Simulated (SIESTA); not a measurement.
SIESTA 5.4.2, DFT, PBE, numerical atomic orbitals DZP, PseudoDojo PBE standard norm-conserving (rewritten from UPF to PSML): AlCu(PSe3)2 (from the phase in space group 146, mp-1228984) (AlP2CuSe6), 10 atoms, spin-polarised from a ferromagnetic start (1 μB on Cu), ending non-magnetic. Basis and mesh were picked for this test and aren't claimed converged.

```
Quantity                                                  Value
------------------------  -------------------------------------
cell                      7.82, 7.82, 7.82 Å; 47.4, 47.4, 47.4°
task                                                        scf
k mesh                                                    4×4×4
PAO.BasisSize                                               DZP
PAO.EnergyShift                                         0.01 Ry
MeshCutoff                                               300 Ry
ElectronicTemperature                                     300 K
MaxSCFIterations                                            200
SCF.DM.Tolerance                                         0.0001
Spin                                                  polarized
Diag.ParallelOverK                                         true
SolutionMethod                                 diagon (default)
Diag.Algorithm                     Divide-and-Conquer (default)
SCF.H.Tolerance                              0.001 eV (default)
SCF.Mixer.Variant                              stable (default)
k-points (for each spin)                                     44
basis orbitals                                              166
electrons                                                   128
real-space mesh                                        80×80×80
```

Settings of this run: SCF.Mixer.Method = Pulay, SCF.Mixer.Weight = 0.02, SCF.Mixer.History = 6, SCF.Mix = Hamiltonian, SCF.Mixer.Restart = 0, SCF.Mix.Spin = all; 2 ranks.

| iteration | FreeEng (eV) | dDmax | dHmax (eV) |
|---|---|---|---|
| 1 | -24586.544556 | 0.989448 | 5.616757 |
| 2 | -25210.174456 | 1.055691 | 97.728406 |
| 3 | -25382.724766 | 0.611924 | 5.165492 |
| 4 | -25383.313608 | 0.018095 | 3.819258 |
| 5 | -25384.483599 | 0.120300 | 3.567145 |
| 6 | -25382.629244 | 0.092385 | 9.956762 |
| 7 | -25384.633462 | 0.173535 | 1.613878 |
| 8 | -25384.844330 | 0.026618 | 2.465238 |
| 9 | -25384.793146 | 0.006226 | 3.038240 |
| 10 | -25384.705048 | 0.047982 | 3.807070 |
| 11 | -25384.930014 | 0.025680 | 0.375529 |
| 12 | -25384.859749 | 0.019660 | 2.221788 |
| 13 | -25384.935662 | 0.012455 | 0.156982 |
| 14 | -25384.936035 | 0.001184 | 0.030089 |
| 15 | -25384.936129 | 0.001530 | 0.041025 |
| 16 | -25384.935569 | 0.002173 | 0.215600 |
| 17 | -25384.936255 | 0.001593 | 0.021016 |
| 18 | -25384.936268 | 0.000854 | 0.032237 |
| 19 | -25384.936294 | 0.000375 | 0.018307 |
| 20 | -25384.936315 | 0.000437 | 0.015994 |
| 21 | -25384.936343 | 0.001055 | 0.035065 |
| 22 | -25384.936359 | 0.000317 | 0.009025 |
| 23 | -25384.936361 | 0.000038 | 0.007902 |
| 24 | -25384.936362 | 0.000033 | 0.007692 |
| 25 | -25384.936386 | 0.001242 | 0.001747 |
| 26 | -25384.936387 | 0.000111 | 0.001060 |
| 27 | -25384.936387 | 0.000006 | 0.001024 |
| 28 | -25384.936387 | 0.000066 | 0.001003 |
| 29 | -25384.936387 | 0.000006 | 0.001063 |
| 30 | -25384.936387 | 0.000072 | 0.000887 |

It converged after 30 SCF iterations.

Task: The cycle is slow. Which setting should be changed?

Result: Several could match; the one computed here: SCF.Mixer.Weight = 0.35 (16 SCF iterations), all else kept. The other changes of this size gave: SCF.Mixer.Weight = 0.5 (17); SCF.Mixer.Weight = 0.25 (21); SCF.Mixer.Weight = 0.15 (21); SCF.Mixer.Weight = 0.8 (24); SCF.Mixer.Weight = 0.05 (25); SCF.Mixer.Weight = 0.01 (81). The first change moves the result by: energy under 0.001 meV/atom, forces (largest component) 0.30 meV/Å, pressure under 0.001 GPa, site moments under 0.001 μB. Counts are of single runs.
